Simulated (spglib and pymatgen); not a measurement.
```cif
data_CeCuSi
_chemical_formula_sum 'Ce1 Si1 Cu1'
_space_group_name_H-M_alt 'P-6m2'
_space_group_IT_number 187
_space_group_name_Hall 'P -6 2'
_cell_length_a 4.10358
_cell_length_b 4.10358
_cell_length_c 4.12138
_cell_angle_alpha 90.000
_cell_angle_beta 90.000
_cell_angle_gamma 120.000
loop_
_atom_site_label
_atom_site_type_symbol
_atom_site_symmetry_multiplicity
_atom_site_Wyckoff_symbol
_atom_site_fract_x
_atom_site_fract_y
_atom_site_fract_z
_atom_site_occupancy
Ce1 Ce 1 a 0.00000 0.00000 0.00000 1
Si1 Si 1 f 0.66667 0.33333 0.50000 1
Cu1 Cu 1 d 0.33333 0.66667 0.50000 1
```

Question: Decompose the zone-centre vibrations into irreducible representations and say which are IR or Raman active.

Answer: Point group -6m2, 3 atoms in the primitive cell, 9 modes. Γ = 3E' + 3A2''. Acoustic: E' + A2''. IR active: 2E' + 2A2''. Raman active: 2E'. Silent: none. (Labels as in phonopy's character tables, standard setting.)

Coordinates from mp-1226620 of the Materials Project (computed, not measured). Analysis: spglib and pymatgen, 0.01 Å.
